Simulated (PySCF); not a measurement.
Isomers of C2H5B. Isolated molecules, 0 K electronic values unless said otherwise. One relaxed conformer stands for each flexible species; it need not be the lowest. Strings in code marks are SMILES.

The LUMO from two functionals at the same geometries (B3LYP-D3(BJ)/def2-TZVP), both in PySCF: PBE-D3(BJ)/def2-TZVP and B3LYP-D3(BJ)/def2-TZVP. B3LYP has the VWN-RPA correlation part, as in Gaussian. 

```json
[
 {"species": "`[H]/B=C/C`", "PBE-D3(BJ)/def2-TZVP (eV)": "-2.37", "B3LYP-D3(BJ)/def2-TZVP (eV)": "-1.60"},
 {"species": "`C=BC`", "PBE-D3(BJ)/def2-TZVP (eV)": "-1.68", "B3LYP-D3(BJ)/def2-TZVP (eV)": "-0.91"},
 {"species": "`C(=C)B`", "PBE-D3(BJ)/def2-TZVP (eV)": "-3.10", "B3LYP-D3(BJ)/def2-TZVP (eV)": "-2.30"},
 {"species": "`C1BC1`", "PBE-D3(BJ)/def2-TZVP (eV)": "-2.31", "B3LYP-D3(BJ)/def2-TZVP (eV)": "-1.51"}
]
```

Over these rows, drawn at random from the members with no instability flagged (it was tested for open shells, ions and some series alone), PBE minus B3LYP-D3(BJ): mean -0.79 eV, from -0.80 eV to -0.77 eV.
